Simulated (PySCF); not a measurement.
Gas-phase reaction: CH2FCF3 + 2 CH3 → 2 F2 + C4H8 (isobutene)

Method: PySCF energies (xtb for GFN2) plus ideal-gas RRHO corrections (1 bar). † marks an energy on the PBE0/def2-TZVP geometry and frequencies; other levels use their own. MP2 freezes the core. Open shells (unrestricted): CH3 (multiplicity 2); the rest are closed-shell singlets. GFN2 has no spin-polarisation term. B3LYP is the form with VWN-RPA correlation. MP2 isn't extrapolated to the basis-set limit; its ΔH°(298 K) is 647.2 kJ in def2-SVP and 635.7 kJ in def2-TZVPP. The harmonic model lacks anharmonicity and excited electronic states, which grow with temperature; levels with a mode under 35 cm⁻¹ are left out. Internal rotation in CH2FCF3, C4H8 (isobutene) is treated as a harmonic vibration of one conformer, which makes the entropy rough.

ΔH° and ΔS° at 298 K: B3LYP/def2-TZVP† 616 kJ, -12 J/K; BLYP/def2-TZVP† 561 kJ, -12 J/K; GFN2-xTB 287 kJ, -11 J/K; M06-2X/def2-TZVP† 653 kJ, -12 J/K; MP2/def2-SVP† 647 kJ, -12 J/K.

With the heat capacities included, give log10 K (1 bar) at 500, 800, 1000, 1400, 1600 K from B3LYP/def2-TZVP†, BLYP/def2-TZVP†, GFN2-xTB, M06-2X/def2-TZVP†, MP2/def2-SVP†.


| T (K) | B3LYP/def2-TZVP† | BLYP/def2-TZVP† | GFN2-xTB | M06-2X/def2-TZVP† | MP2/def2-SVP† |
|---|---|---|---|---|---|
| 500 | -65.0 | -59.3 | -30.7 | -68.9 | -68.3 |
| 800 | -41.0 | -37.5 | -19.6 | -43.4 | -43.1 |
| 1000 | -33.1 | -30.2 | -15.9 | -35.0 | -34.7 |
| 1400 | -23.9 | -21.9 | -11.7 | -25.3 | -25.1 |
| 1600 | -21.1 | -19.3 | -10.4 | -22.3 | -22.1 |
